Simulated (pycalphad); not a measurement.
## Effect of Fe content in Al-Mg-Fe

CALPHAD calculation (pycalphad, COST 507 light-alloy database (1999)), 1 atm. The data set is of 1999 and partly superseded. The system is extrapolated from its subsystems; higher-order compounds may be missing. Phase fractions are per mole of atoms.

```json
[
 {"alloy": "Al-0.48Mg-2.675Fe (wt.%)", "liquidus (K)": "976", "first solid": "AL13FE4", "solidus (K)": "921", "phases at 750 K": "fcc 0.94, AL13FE4 0.06"},
 {"alloy": "Al-0.4734Mg-5.278Fe (wt.%)", "liquidus (K)": "1064", "first solid": "AL13FE4", "solidus (K)": "920", "phases at 750 K": "fcc 0.89, AL13FE4 0.11"},
 {"alloy": "Al-0.4608Mg-10.29Fe (wt.%)", "liquidus (K)": "___", "first solid": "AL13FE4", "solidus (K)": "___", "phases at 750 K": "___"},
 {"alloy": "Al-0.4375Mg-19.55Fe (wt.%)", "liquidus (K)": "1308", "first solid": "AL13FE4", "solidus (K)": "916", "phases at 750 K": "fcc 0.56, AL13FE4 0.44"}
]
```

**Question.** Fill in the missing entries.

**Answer.** 
- Al-0.4608Mg-10.29Fe (wt.%), liquidus (K): 1176
- Al-0.4608Mg-10.29Fe (wt.%), solidus (K): 919
- Al-0.4608Mg-10.29Fe (wt.%), phases at 750 K: fcc 0.78, AL13FE4 0.22

Database names, with the compositions (at.%) that they take in these runs: AL13FE4: Al 76 Fe 24.
